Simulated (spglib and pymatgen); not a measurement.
## Te8Rh3 in R-3

```cif
data_Rh9Te24
_chemical_formula_sum 'Te24 Rh9'
_space_group_name_H-M_alt 'R-3 :H'
_space_group_IT_number 148
_space_group_name_Hall '-R 3'
_cell_length_a 9.26806
_cell_length_b 9.26806
_cell_length_c 11.09173
_cell_angle_alpha 90.000
_cell_angle_beta 90.000
_cell_angle_gamma 120.000
loop_
_atom_site_label
_atom_site_type_symbol
_atom_site_symmetry_multiplicity
_atom_site_Wyckoff_symbol
_atom_site_fract_x
_atom_site_fract_y
_atom_site_fract_z
_atom_site_occupancy
Te1 Te 6 c 0.00000 0.00000 0.36960 1
Te2 Te 18 f 0.25314 0.25312 0.87622 1
Rh1 Rh 9 e 0.00000 0.50000 0.00000 1
```

**Question.** What layers does a cut along (110) meet, and what is the surface unit cell?

**Answer.** Surface mesh 6.504 Å × 9.127 Å, angle 91.2°, area 59.35 Å². The stacking repeats (up to a lateral shift) every 4.634 Å. Layers (atoms within 0.1 Å grouped), per mesh:

```tsv
layer	height (Å)	atoms	gap to next (Å)
1	0.00	Rh Te2	1.17
2	1.17	Te2	1.14
3	2.32	Te2 Rh2	1.14
4	3.46	Te2	1.17
```

Structure: Materials Project mp-7273, relaxed with DFT. (spglib and pymatgen; tolerance 0.01 Å.)
